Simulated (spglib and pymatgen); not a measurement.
```cif
data_Ba6Ga2N6
_chemical_formula_sum 'Ba6 Ga2 N6'
_space_group_name_H-M_alt 'P63/m'
_space_group_IT_number 176
_space_group_name_Hall '-P 6c'
_cell_length_a 8.07994
_cell_length_b 8.07994
_cell_length_c 5.79139
_cell_angle_alpha 90.000
_cell_angle_beta 90.000
_cell_angle_gamma 120.000
loop_
_atom_site_label
_atom_site_type_symbol
_atom_site_symmetry_multiplicity
_atom_site_Wyckoff_symbol
_atom_site_fract_x
_atom_site_fract_y
_atom_site_fract_z
_atom_site_occupancy
Ba1 Ba 6 h 0.36190 0.29271 0.25000 1
Ga1 Ga 2 c 0.33333 0.66667 0.25000 1
N1 N 6 h 0.10916 0.41832 0.25000 1
```

**Question.** What layers does a cut along (001) meet, and what is the surface unit cell?

**Answer.** Surface mesh 8.080 Å × 8.080 Å, angle 120.0°, area 56.54 Å². The stacking repeats (up to a lateral shift) every 5.791 Å. Layers (atoms within 0.1 Å grouped), per mesh:

```
layer  height (Å)      atoms  gap to next (Å)
-----  ----------  ---------  ---------------
1            0.00  Ba3 Ga N3             2.90
2            2.90  Ba3 Ga N3             2.90
```

Structure: Materials Project mp-1029573, relaxed with DFT. By spglib and pymatgen, symprec 0.01 Å.
